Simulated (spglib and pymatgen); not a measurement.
**Nd(GeRh)2: one structure**

A powder of Nd(GeRh)2 is tetragonal.

Simulated powder pattern, Cu Kα, λ = 1.54184 Å (kinematic, ideal powder, no thermal factors, no anomalous dispersion; the 18 strongest lines at most, above 1 %, up to 2θ = 90°):

```csv
2θ (°),I/Imax (%)
16.96,6.2
33.55,55
34.30,8.8
35.01,100
43.53,54
46.48,17
48.73,19
56.05,25
56.56,7.9
61.88,18
63.26,17
67.38,14
72.27,5.8
73.54,5.5
74.39,21
82.03,5.9
88.31,14
89.52,6.8
```

Index the lines and give the lattice centring and cell parameters.

Centring I, a = b = 4.158 Å, c = 10.458 Å, α = β = γ = 90.00°. Lines: 16.96° (002), 33.55° (103), 34.30° (004), 35.01° (112), 43.53° (200), 46.48° (114), 48.73° (105), 56.05° (213), 56.56° (204), 61.88° (116), 63.26° (220), 67.38° (215), 72.27° (008), 73.54° (303), 74.39° (312), 82.03° (314), 88.31° (208), 89.52° (323). The structure behind the pattern has space group I4/mmm (No. 139); the lines alone need not fix it.

The structure is the DFT-relaxed one (GGA, GGA+U or r2SCAN) of Materials Project entry mp-4920. By spglib and pymatgen, symprec 0.01 Å.
